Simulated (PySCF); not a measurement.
Gas-phase reaction: Ge₃H₈ + 2 Cl₂ ⇌ GeH₂Cl₂ + 2 GeH₃Cl

Energies from PySCF, thermal terms from the rigid-rotor harmonic-oscillator model, ideal gas at 1 bar. † marks an energy on the PBE0/def2-TZVP geometry and frequencies; other levels use their own. MP2 freezes the core. 6-31G* has spherical d functions here. All species are closed-shell singlets. B3LYP is the form with VWN-RPA correlation. Ge: all electrons, no relativistic terms. MP2 isn't extrapolated to the basis-set limit; its ΔH°(298 K) is -618.5 kJ in def2-SVP and -590.7 kJ in def2-TZVPP. The harmonic model lacks anharmonicity and excited electronic states, which grow with temperature; levels with a mode under 35 cm⁻¹ are left out. Internal rotation in Ge₃H₈ is treated as a harmonic vibration of one conformer, which makes the entropy rough.

```csv
level,"ΔE electronic, kJ","ΔH°(298 K), kJ","ΔS°(298 K), J/K","ΔG°(1600 K), kJ"
B3LYP/6-31G*,-566,-562,-6,-535
HF/6-31G*,-651,-646,-2,-624
MP2/def2-TZVPP†,-594,-591,-3,-567
PBE/def2-SVP,-546,-543,-7,-514
PBE/def2-TZVP†,-516,-512,-3,-489
LDA/def2-TZVP†,-509,-506,-3,-482
ωB97M-V/def2-TZVP†,-561,-558,-3,-534
```
ΔH° is lowest at HF/6-31G* and highest at LDA/def2-TZVP†. No reference value is set beside these.
